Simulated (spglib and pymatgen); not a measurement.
Here is the system:

```cif
data_GaIn2Te4Tl
_chemical_formula_sum 'Tl1 In2 Ga1 Te4'
_space_group_name_H-M_alt 'P 1'
_space_group_IT_number 1
_cell_length_a 7.05414
_cell_length_b 7.05414
_cell_length_c 7.05414
_cell_angle_alpha 119.831
_cell_angle_beta 104.591
_cell_angle_gamma 104.515
loop_
_space_group_symop_operation_xyz
  'x, y, z'
loop_
_atom_site_label
_atom_site_type_symbol
_atom_site_fract_x
_atom_site_fract_y
_atom_site_fract_z
_atom_site_occupancy
Tl1 Tl 0.00000 0.50000 0.50000 1
In1 In 0.50000 0.50000 0.00000 1
In2 In 0.00000 0.00000 0.00000 1
Ga1 Ga 0.50000 0.00000 0.50000 1
Te1 Te 0.84961 0.40641 0.90652 1
Te2 Te 0.49989 0.94309 0.09348 1
Te3 Te 0.15039 0.05691 0.55680 1
Te4 Te 0.50011 0.59359 0.44320 1
```

Question: What is the symmetry of this crystal? Give space group, standard cell and sites.

Answer: Orthorhombic, point group 222, Pearson symbol oI16; the primitive cell holds 8 atoms. Sites, in one of the equivalent choices of origin:

Space group I222 (No. 23); a = 7.0721 Å, b = 8.6284 Å, c = 8.6359 Å, α = β = γ = 90.00°

```csv
atom,site,symmetry,x,y,z
Tl,2b,222,0.5000,0.0000,0.0000
In,2c,222,0.0000,0.0000,0.5000
In,2a,222,0.0000,0.0000,0.0000
Ga,2d,222,0.0000,0.5000,0.0000
Te,8k,1,0.2683,0.1749,0.3253
```

Coordinates from mp-1216591 of the Materials Project (computed, not measured). Worked out with spglib and pymatgen to 0.01 Å.
